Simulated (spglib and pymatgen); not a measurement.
# CsCd$_{13}$: one structure

This cell was written in a non-standard basis with a shifted origin.

```cif
data_Cd26Cs2
_chemical_formula_sum 'Cd26 Cs2'
_space_group_name_H-M_alt 'P 1'
_space_group_IT_number 1
_cell_length_a 17.09782
_cell_length_b 9.87144
_cell_length_c 9.87144
_cell_angle_alpha 60.000
_cell_angle_beta 125.264
_cell_angle_gamma 150.000
loop_
_space_group_symop_operation_xyz
  'x, y, z'
loop_
_atom_site_label
_atom_site_type_symbol
_atom_site_fract_x
_atom_site_fract_y
_atom_site_fract_z
_atom_site_occupancy
Cd1 Cd 0.75727 0.19533 0.97237 1
Cd2 Cd 0.49901 0.07775 0.83169 1
Cd3 Cd 0.25727 0.59427 0.07343 1
Cd4 Cd 0.99901 0.07775 0.57343 1
Cd5 Cd 0.49901 0.19533 0.07343 1
Cd6 Cd 0.13969 0.07775 0.47237 1
Cd7 Cd 0.25727 0.19533 0.83169 1
Cd8 Cd 0.69848 0.83601 0.27290 1
Cd9 Cd 0.39795 0.47669 0.33169 1
Cd10 Cd 0.49901 0.43707 0.71411 1
Cd11 Cd 0.13969 0.47669 0.71411 1
Cd12 Cd 0.89795 0.59427 0.71411 1
Cd13 Cd 0.63969 0.47669 0.57343 1
Cd14 Cd 0.89795 0.23495 0.83169 1
Cd15 Cd 0.99901 0.19533 0.21411 1
Cd16 Cd 0.99901 0.43707 0.33169 1
Cd17 Cd 0.89795 0.47669 0.47237 1
Cd18 Cd 0.39795 0.23495 0.21411 1
Cd19 Cd 0.75727 0.95359 0.57343 1
Cd20 Cd 0.39795 0.59427 0.97237 1
Cd21 Cd 0.25727 0.95359 0.47237 1
Cd22 Cd 0.63969 0.71843 0.97237 1
Cd23 Cd 0.63969 0.07775 0.21411 1
Cd24 Cd 0.13969 0.71843 0.07343 1
Cd25 Cd 0.75727 0.59427 0.33169 1
Cd26 Cd 0.19848 0.83601 0.77290 1
Cs1 Cs 0.94848 0.83601 0.02290 1
Cs2 Cs 0.44848 0.83601 0.52290 1
```

Determine the space group and list the independent atoms.

Cubic, point group m-3m, Pearson symbol cF112; the primitive cell holds 28 atoms. Sites, in one of the equivalent choices of origin:

Space group Fm-3c (No. 226); a = b = c = 13.9603 Å, α = β = γ = 90.00°

| atom | site | symmetry | x | y | z |
|---|---|---|---|---|---|
| Cs | 8a | 432 | 0.2500 | 0.2500 | 0.2500 |
| Cd | 8b | m-3. | 0.0000 | 0.0000 | 0.0000 |
| Cd | 96i | m.. | 0.0000 | 0.1797 | 0.1209 |

Structure: Materials Project mp-1713, relaxed with DFT. Analysis: spglib and pymatgen, 0.01 Å.
